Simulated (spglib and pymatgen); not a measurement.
Film: Tm2AlSi2, Immm (No. 71), a = 4.0439 Å, b = 5.6095 Å, c = 8.5437 Å, α = β = γ = 90.00°.

Substrate: AlN, P6₃mc (No. 186), a = b = 3.1286 Å, c = 5.0170 Å, α = β = 90.00°, γ = 120.00°; face (100).

How well do low-index faces of Tm2AlSi2 match AlN (100)? Give a small common cell within about 3 % in length and 1 % in angle.

Several could match; the one computed here: lattice matching after Zur and McGill, cells up to 250 Å², about 3 % in length and 1 % in angle, strain as put on the film; geometry alone, chemistry at the interface ignored.

```tsv
film face	film meshes	substrate meshes	area (Å²)	side 1 (Å)	side 2 (Å)	angle (°)	strain 1 (%)	strain 2 (%)
(100)	none	–	–	–	–	–	–	–
(010)	6	13	204.0	8.02	25.44	89.2	-0.8	-0.7
(001)	none	–	–	–	–	–	–	–
(110)	none	–	–	–	–	–	–	–
```

AlN: The structure is the DFT-relaxed one (GGA, GGA+U or r2SCAN) of Materials Project entry mp-661.

Coordinates from mp-10530 of the Materials Project (computed, not measured). Worked out with spglib and pymatgen to 0.01 Å.
